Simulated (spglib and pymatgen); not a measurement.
Space group P4/mbm (No. 127); a = 8.1812 Å, b = 8.1812 Å, c = 6.2950 Å, α = 90.00°, β = 90.00°, γ = 90.00°

| atom | site | symmetry | x | y | z |
|---|---|---|---|---|---|
| Cs | 2a | 4/m.. | 0.0000 | 0.0000 | 0.0000 |
| Cs | 4h | m.2m | 0.1846 | 0.3154 | 0.5000 |
| H | 2b | 4/m.. | 0.5000 | 0.5000 | 0.5000 |
| H | 8k | ..m | 0.3982 | 0.1018 | 0.1839 |
| Pd | 2d | m.mm | 0.0000 | 0.5000 | 0.0000 |

Problem. Which lines does a powder of this crystal give with Cu Kα1 radiation (λ = 1.54056 Å)?

Solution. Simulated powder pattern, Cu Kα1, λ = 1.54056 Å (kinematic, ideal powder, no thermal factors, no anomalous dispersion; the 30 strongest lines at most, above 1 %, up to 2θ = 90°):

```tsv
2θ (°)	d (Å)	I/Imax (%)	hkl
24.31	3.659	20	(210)
25.96	3.430	100	(201)
28.19	3.163	29	(211)
28.33	3.147	28	(002)
30.89	2.893	24	(220)
34.08	2.628	4.0	(221)
34.64	2.587	3.9	(310)
37.67	2.386	13	(212)
42.41	2.130	20	(222)
45.34	1.999	3.5	(312)
45.68	1.984	7.0	(410)
46.66	1.945	7.5	(401)
48.04	1.892	12	(411)
48.73	1.867	17	(203)
49.39	1.844	6.1	(331)
49.80	1.829	6.0	(420)
50.07	1.820	5.5	(213)
52.01	1.757	8.3	(421)
53.38	1.715	3.8	(402)
54.63	1.679	8.0	(412)
58.29	1.582	7.4	(422)
58.61	1.574	3.6	(004)
64.59	1.442	4.9	(413)
67.73	1.382	4.8	(224)
67.92	1.379	3.7	(423)
73.89	1.282	3.4	(532)
74.88	1.267	7.8	(621)
76.00	1.251	5.3	(602)
79.61	1.203	4.1	(205)
88.78	1.101	5.3	(623)
```

Structure: Materials Project mp-643006, relaxed with DFT. Analysis: spglib and pymatgen, 0.01 Å.
